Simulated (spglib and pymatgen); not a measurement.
```cif
data_Cs8F24Hg4Mo4
_chemical_formula_sum 'Cs8 Hg4 Mo4 F24'
_space_group_name_H-M_alt 'Fm-3m'
_space_group_IT_number 225
_space_group_name_Hall '-F 4 2 3'
_cell_length_a 10.00801
_cell_length_b 10.00801
_cell_length_c 10.00801
_cell_angle_alpha 90.000
_cell_angle_beta 90.000
_cell_angle_gamma 90.000
loop_
_atom_site_label
_atom_site_type_symbol
_atom_site_symmetry_multiplicity
_atom_site_Wyckoff_symbol
_atom_site_fract_x
_atom_site_fract_y
_atom_site_fract_z
_atom_site_occupancy
Cs1 Cs 8 c 0.25000 0.25000 0.25000 1
Hg1 Hg 4 b 0.50000 0.50000 0.50000 1
Mo1 Mo 4 a 0.00000 0.00000 0.00000 1
F1 F 24 e 0.00000 0.00000 0.19848 1
```

### Question
What layers does a cut along (001) meet, and what is the surface unit cell?

### Answer
Surface mesh 7.077 Å × 7.077 Å, angle 90.0°, area 50.08 Å². The stacking repeats (up to a lateral shift) every 5.004 Å. Layers (atoms within 0.1 Å grouped), per mesh:

```tsv
layer	height (Å)	atoms	gap to next (Å)
1	0.00	F4 Hg Mo	1.99
2	1.99	F	0.52
3	2.50	Cs2	0.52
4	3.02	F	1.99
```

The structure is the DFT-relaxed one (GGA, GGA+U or r2SCAN) of Materials Project entry mp-1113177. By spglib and pymatgen, symprec 0.01 Å.
